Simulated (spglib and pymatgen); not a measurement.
**HfF₄: one structure**

Space group C2/c (No. 15); a = 11.6777 Å, b = 9.8513 Å, c = 7.6309 Å, α = 90.00°, β = 126.14°, γ = 90.00°

```json
[
 {"atom": "Hf", "site": "4e", "symmetry": "2", "x": "0.0000", "y": "0.2141", "z": "0.7500"},
 {"atom": "Hf", "site": "8f", "symmetry": "1", "x": "0.2056", "y": "0.4287", "z": "0.3335"},
 {"atom": "F", "site": "8f", "symmetry": "1", "x": "0.2876", "y": "0.0296", "z": "0.3934"},
 {"atom": "F", "site": "8f", "symmetry": "1", "x": "0.1092", "y": "0.2923", "z": "0.0753"},
 {"atom": "F", "site": "4e", "symmetry": "2", "x": "0.0000", "y": "0.3933", "z": "0.2500"},
 {"atom": "F", "site": "8f", "symmetry": "1", "x": "0.3813", "y": "0.1207", "z": "0.2169"},
 {"atom": "F", "site": "8f", "symmetry": "1", "x": "0.1230", "y": "0.1533", "z": "0.6496"},
 {"atom": "F", "site": "4d", "symmetry": "-1", "x": "0.2500", "y": "0.2500", "z": "0.5000"},
 {"atom": "F", "site": "8f", "symmetry": "1", "x": "0.3828", "y": "0.4460", "z": "0.0443"}
]
```

Primitive lattice vectors (Å):
```
 5.8389  -4.9256   0.0000
 5.8389   4.9256   0.0000
-4.5004   0.0000   6.1626
```

Task: Compute the reciprocal basis b1, b2, b3 (a_i·b_j = 2π δ_ij).

Result: rows in 1/Å:
```
 0.5380  -0.6378   0.3929
 0.5380   0.6378   0.3929
 0.0000   0.0000   1.0196
```

Zone volume 0.6998 Å⁻³.

Task: Reduce the Γ-centred 5×5×6 Monkhorst–Pack mesh by symmetry and time reversal: how many points are left?

Result: 48 of 150.

Structure: Materials Project mp-31033, relaxed with DFT. (spglib and pymatgen; tolerance 0.01 Å.)
